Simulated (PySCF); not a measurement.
Gas-phase reaction: GeF2 + 6 GeHF3 = 2 GeH3 + 5 GeF4

Method: PySCF energies (xtb for GFN2) plus ideal-gas RRHO corrections (1 bar). † marks an energy on the PBE0/def2-TZVP geometry and frequencies; other levels use their own. MP2 freezes the core. 6-31G* has spherical d functions here. Open shells (unrestricted): GeH3 (multiplicity 2); the rest are closed-shell singlets. GFN2 has no spin-polarisation term. B3LYP is the form with VWN-RPA correlation. Ge: all electrons, no relativistic terms. GeHF3, GeH3: computed as isolated molecules; such fragments, hydroxides, amides, oligomers or adducts are transient or little studied in the gas. MP2 isn't extrapolated to the basis-set limit.

| level | ΔH°(298 K), kJ |
|---|---|
| B3LYP/6-31G* | 333 |
| B3LYP/def2-TZVP† | 358 |
| BLYP/def2-TZVP† | (withheld) |
| GFN2-xTB | 821 |
| HF/6-31G* | (withheld) |
| HF/def2-TZVP† | (withheld) |
| MP2/def2-TZVPP† | (withheld) |
| PBE/def2-TZVP† | 347 |
| PBE0/def2-SVP† | 320 |

Problem. Complete the blanks.

Solution. 
- BLYP/def2-TZVP†, ΔH°(298 K), kJ: 383
- HF/6-31G*, ΔH°(298 K), kJ: 237
- HF/def2-TZVP†, ΔH°(298 K), kJ: 230
- MP2/def2-TZVPP†, ΔH°(298 K), kJ: 293
